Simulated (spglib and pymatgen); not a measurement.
Space group I4/mmm (No. 139); a = b = 4.262 Å, c = 15.731 Å, α = β = γ = 90.00°

| atom | site | symmetry | x | y | z |
|---|---|---|---|---|---|
| Sm | 4e | 4mm | 0.0000 | 0.0000 | 0.3229 |
| Sc | 4c | mmm. | 0.0000 | 0.5000 | 0.0000 |
| Si | 4e | 4mm | 0.0000 | 0.0000 | 0.1240 |

In the conventional cell, repeated periodically, the Sc atom at (0.0000, 0.5000, 0.0000) of the first cell is replaced by Y; no atom relaxes.

Problem. Give the symmetry of the changed crystal and its independent sites.

Solution. Orthorhombic, point group mmm (order 8, from 16), Pearson symbol oP12. Sites in one of the equivalent settings:

Space group Pmmm (No. 47); a = 4.262 Å, b = 4.262 Å, c = 15.731 Å, α = 90.00°, β = 90.00°, γ = 90.00°

| atom | site | symmetry | x | y | z |
|---|---|---|---|---|---|
| Sm | 2q | mm2 | 0.0000 | 0.0000 | 0.3229 |
| Sm | 2t | mm2 | 0.5000 | 0.5000 | 0.1771 |
| Y | 1e | mmm | 0.0000 | 0.5000 | 0.0000 |
| Sc | 1b | mmm | 0.5000 | 0.0000 | 0.0000 |
| Si | 2t | mm2 | 0.5000 | 0.5000 | 0.3760 |
| Si | 2q | mm2 | 0.0000 | 0.0000 | 0.1240 |
| Sc | 1d | mmm | 0.5000 | 0.0000 | 0.5000 |
| Sc | 1g | mmm | 0.0000 | 0.5000 | 0.5000 |

Coordinates from mp-8320 of the Materials Project (computed, not measured). By spglib and pymatgen, symprec 0.01 Å.
